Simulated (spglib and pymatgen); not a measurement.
An unreduced description of a crystal follows.

```
CELL_PARAMETERS angstrom
      3.09657    -4.17909    -8.31381
      9.45727     2.08955    -8.31381
      6.36070     2.08955     0.00000
ATOMIC_POSITIONS crystal
  Al 0.87423 0.26586 0.20839
  Al 0.28465 0.15316 0.14193
  Ge 0.86755 0.97738 0.48351
  Ge 0.29133 0.44164 0.86681
  Ge 0.68741 0.70997 0.39064
  Ge 0.47147 0.70905 0.95968
  Sr 0.97411 0.50129 0.17272
  Sr 0.57944 0.20951 0.67516
  Sr 0.18477 0.91773 0.17760
```

Question: What is the symmetry of this crystal? Give space group, standard cell and sites.

Answer: Monoclinic, point group 2/m, Pearson symbol mS18; the primitive cell holds 9 atoms. Sites, in one of the equivalent choices of origin:

Space group C2/m (No. 12); a = 12.721 Å, b = 4.179 Å, c = 8.872 Å, α = 90.00°, β = 110.43°, γ = 90.00°

```tsv
atom	site	symmetry	x	y	z
Sr	4i	m	0.3947	0.0000	0.3135
Sr	2a	2/m	0.0000	0.0000	0.0000
Al	4i	m	0.2948	0.0000	0.6489
Ge	4i	m	0.2119	0.5000	0.0560
Ge	4i	m	0.1080	0.0000	0.3916
```

The structure is the DFT-relaxed one (GGA, GGA+U or r2SCAN) of Materials Project entry mp-571216. (spglib and pymatgen; tolerance 0.01 Å.)
